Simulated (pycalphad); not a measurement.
An equivalent pycalphad script:

```python
from pycalphad import Database, equilibrium, calculate, variables as v
import numpy as np
db = Database('COST507.tdb')
comps = ['FE', 'MN', 'VA']
phases = ['BCC_A2', 'CBCC_A12', 'CUB_A13', 'FCC_A1', 'LIQUID']
eq = equilibrium(db, comps, phases, {v.X('MN'): 0.0015, v.T: np.arange(2050, 499, -40), v.P: 101325, v.N: 1}, output=['HM', 'SM'])
```

All values are pycalphad results on the COST 507 light-alloy database (1999) (1 atm), not direct measurements. The database dates from 1999; later assessments differ in places, in temperatures and in the compounds included. Phase fractions are per mole of atoms. Diffusion is slow at the low end, where real alloys seldom reach equilibrium.

Results at three of the temperatures:

```
T = 1410.00 K, P = 101325 Pa, N = 1 mol of atoms
G = -73434 J/mol, H = 42439 J/mol, S = 82.18 J/(mol K)  (SER reference)
chemical potentials (J/mol): Fe -73306, Mn -158832
phase             fraction      x(Fe)      x(Mn)
FCC_A1              1.0000     0.9985     0.0015
```

```
T = 1330.00 K, P = 101325 Pa, N = 1 mol of atoms
G = -66942 J/mol, H = 39596 J/mol, S = 80.10 J/(mol K)  (SER reference)
chemical potentials (J/mol): Fe -66821, Mn -147920
phase             fraction      x(Fe)      x(Mn)
FCC_A1              1.0000     0.9985     0.0015
```

```
T = 930.00 K, P = 101325 Pa, N = 1 mol of atoms
G = -37797 J/mol, H = 21198 J/mol, S = 63.44 J/(mol K)  (SER reference)
chemical potentials (J/mol): Fe -37726, Mn -85056
phase             fraction      x(Fe)      x(Mn)
BCC_A2              1.0000     0.9985     0.0015
```

Changes of the phase set, refined by bisection:

```
T (K)   phases above  phases below
------  ------------  ------------
1810.2        liquid  bcc + liquid
1810.0  bcc + liquid           bcc
1671.0           bcc     bcc + fcc
1670.7     bcc + fcc           fcc
1177.9           fcc     bcc + fcc
1173.0     bcc + fcc           bcc
```

FCC_A1 is fcc; BCC_A2 is bcc.
